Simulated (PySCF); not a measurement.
Gas-phase reaction: CH₃OCH₃ + C₃H₄ (allene) = C₄H₁₀ (isobutane) + CO

Method: PySCF energies (xtb for GFN2) plus ideal-gas RRHO corrections (1 bar). Table values come from the NASA 1993 polynomials. † marks an energy on the PBE0/def2-TZVP geometry and frequencies; other levels use their own. CCSD(T) freezes the core. All species are closed-shell singlets. CCSD(T) isn't extrapolated to the basis-set limit.

Levels: a) ωB97X-V/def2-TZVP†; b) PBE/def2-SVP; c) CCSD(T)/def2-SVP†; d) GFN2-xTB; e) BLYP/def2-TZVP†.

Order the levels by the distance of their ΔH°(298 K) from the table for this reaction, closest first.

a (+2 kJ), c (-33 kJ), b (+43 kJ), e (+57 kJ), d (+196 kJ)

The table gives -252 kJ. The order holds for this reaction alone, and for the 1993 entries, some of which have been revised since.
